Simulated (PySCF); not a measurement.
Gas-phase reaction: 2 AlH(CH₃)₂ → Al₂H₆ + 2 C₂H₄

Computed with PySCF and rigid-rotor harmonic-oscillator thermochemistry at 1 bar. † marks an energy on the PBE0/def2-TZVP geometry and frequencies; other levels use their own. MP2 and CCSD(T) freeze the core. 6-31G* has spherical d functions here. All species are closed-shell singlets. B3LYP is the form with VWN-RPA correlation. AlH(CH₃)₂, Al₂H₆: computed as isolated molecules; such fragments, hydroxides, amides, oligomers or adducts are transient or little studied in the gas. MP2 isn't extrapolated to the basis-set limit. CCSD(T) isn't extrapolated to the basis-set limit.

| level | ΔH°(298 K), kJ |
|---|---|
| B3LYP/6-31G* | (withheld) |
| CCSD(T)/def2-SVP† | 178 |
| HF/def2-TZVP† | 171 |
| M06-2X/def2-TZVP† | 239 |
| MP2/def2-TZVPP† | (withheld) |
| PBE0/def2-TZVP | 233 |
| r2SCAN/def2-TZVP† | (withheld) |
| ωB97M-V/def2-TZVP† | (withheld) |
| ωB97X-V/def2-TZVP† | 226 |

**Question.** Complete the blanks.

**Answer.** 
- B3LYP/6-31G*, ΔH°(298 K), kJ: 209
- MP2/def2-TZVPP†, ΔH°(298 K), kJ: 236
- r2SCAN/def2-TZVP†, ΔH°(298 K), kJ: 228
- ωB97M-V/def2-TZVP†, ΔH°(298 K), kJ: 226
